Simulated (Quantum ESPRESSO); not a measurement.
Quantum ESPRESSO run on Ag (P6_3/mmc, 4 atoms in the cell): self-consistent single point.

Method: LDA (PZ), PSlibrary ultrasoft (LDA) pseudopotentials (plane waves; Quantum ESPRESSO).

The change in words: lattice scaled by 0.98. Reference geometry:
```
Ag
1.0
    2.98216     0.00000     0.00000
   -1.49108     2.58263     0.00000
    0.00000     0.00000     9.69463
Ag
4
Direct
  0.00000   0.00000   0.00000
  0.00000   0.00000   0.50000
  0.33333   0.66667   0.25000
  0.66667   0.33333   0.75000
```

Reference input (self-consistent single point, DFT, LDA (PZ), plane waves, PSlibrary ultrasoft (LDA) pseudopotentials): ecutwfc = 50 Ry; ecutrho = 300 Ry; occupations = smearing; smearing = fermi-dirac; degauss = 0.0073499 Ry; potentials = {Ag: Ag.pz-n-rrkjus_psl.1.0.0.UPF}; K_POINTS = automatic 13 13 4 0 0 0; conv_thr = 1e-11 Ry; mixing_beta = 0.3. This run's input differs from it in these lines:

```diff
@@ -25,5 +25,5 @@
 CELL_PARAMETERS bohr
-   5.63546938     0.00000000     0.00000000
-  -2.81773469     4.88045965     0.00000000
-   0.00000000     0.00000000    18.32018613
+   5.52275974     0.00000000     0.00000000
+  -2.76137987     4.78285024     0.00000000
+   0.00000000     0.00000000    17.95378146
 ATOMIC_POSITIONS crystal
```

The program printed (abridged):

```
     Self-consistent Calculation

     iteration #  1     ecut=    50.00 Ry     beta= 0.30

     Threshold (ethr) on eigenvalues was too large:
     Diagonalizing with lowered threshold

     c_bands:  1 eigenvalues not converged
     c_bands:  1 eigenvalues not converged
     c_bands:  1 eigenvalues not converged
     c_bands:  2 eigenvalues not converged

     total energy              =    -336.84117943 Ry
     estimated scf accuracy    <       0.01696594 Ry

     iteration #  2     ecut=    50.00 Ry     beta= 0.30

     total energy              =    -336.84289921 Ry
     estimated scf accuracy    <       0.00147324 Ry

     iteration #  3     ecut=    50.00 Ry     beta= 0.30

     total energy              =    -336.84299441 Ry
     estimated scf accuracy    <       0.00033832 Ry

   [... 6 blocks of this kind left out ...]

     iteration # 10     ecut=    50.00 Ry     beta= 0.30

     total energy              =    -336.84301877 Ry
     estimated scf accuracy    <          1.9E-11 Ry

     iteration # 11     ecut=    50.00 Ry     beta= 0.30
     End of self-consistent calculation

     the Fermi energy is    12.0019 ev

!    total energy              =    -336.84301877 Ry
     estimated scf accuracy    <          1.6E-12 Ry
     smearing contrib. (-TS)   =      -0.00330173 Ry
     internal energy E=F+TS    =    -336.83971704 Ry

     convergence has been achieved in  11 iterations

     Forces acting on atoms (cartesian axes, Ry/au):

     atom    1 type  1   force =     0.00000000   -0.00000000    0.00000000
   [... zero for the other atoms too ...]

     Total force =     0.000000     Total SCF correction =     0.000000

          total   stress  (Ry/bohr**3)                   (kbar)     P=     -113.65
  -0.00080827  -0.00000000   0.00000000         -118.90       -0.00        0.00
  -0.00000000  -0.00080827  -0.00000000           -0.00     -118.90       -0.00
   0.00000000  -0.00000000  -0.00070112            0.00       -0.00     -103.14

   JOB DONE.
```

The run converged in 11 iterations. Against the reference run the free energy drops by 79.0 meV/atom and the pressure goes from -15.29 to -11.36 GPa.

The starting cell comes from a database of computed structures (which also holds hypothetical and non-ambient phases and stackings), without a prior relaxation at this level. Its lattice was rescaled by a random factor within 2.5 % of one. For this run, on top of that: lattice scaled by 0.98. With a pressure of about -11 GPa the cell is away from its equilibrium volume at this level.

Cost on one core of a shared machine: roughly 2 min.
